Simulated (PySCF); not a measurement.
Gas-phase reaction: GaH3 + O2 = GaOH + H2O

Energies from PySCF (xtb for GFN2), thermal terms from the rigid-rotor harmonic-oscillator model, ideal gas at 1 bar. † marks an energy on the PBE0/def2-TZVP geometry and frequencies; other levels use their own. MP2 and CCSD(T) freeze the core. Open shells (unrestricted): O2 (multiplicity 3); the rest are closed-shell singlets. GFN2 has no spin-polarisation term. Ga: all electrons, no relativistic terms. GaH3, GaOH: computed as isolated molecules; such fragments, hydroxides, amides, oligomers or adducts are transient or little studied in the gas. MP2 isn't extrapolated to the basis-set limit; its ΔH°(298 K) is -465.9 kJ in def2-SVP and -532.2 kJ in def2-TZVPP. CCSD(T) isn't extrapolated to the basis-set limit; its ΔH°(298 K) is -454.6 kJ in def2-SVP and -506.7 kJ in def2-TZVPP. The harmonic model lacks anharmonicity and excited electronic states, which grow with temperature; levels with a mode under 35 cm⁻¹ are left out. Warning, point group unlike the PBE0 one: GaOH (GFN2-xTB).

```
level                ΔE electronic, kJ  ΔH°(298 K), kJ  ΔS°(298 K), J/K  ΔG°(2500 K), kJ
-------------------  -----------------  --------------  ---------------  ---------------
BLYP/def2-TZVP†                   -513            -484               13             -498
CCSD(T)/def2-SVP†                 -483            -455               13             -469
CCSD(T)/def2-TZVPP†               -535            -507               13             -521
GFN2-xTB                          -876            -842               -5             -809
M06-2X/def2-TZVP†                 -551            -522               13             -536
MP2/def2-SVP†                     -495            -466               13             -480
MP2/def2-TZVPP†                   -561            -532               13             -546
PBE0/def2-QZVP†                   -522            -493               13             -507
PBE0/def2-SVP†                    -471            -442               13             -456
r2SCAN/def2-TZVP†                 -489            -460               13             -474
ωB97X-V/def2-TZVP†                -492            -464               13             -478
```
ΔH° is lowest at GFN2-xTB and highest at PBE0/def2-SVP†. No reference value is set beside these.
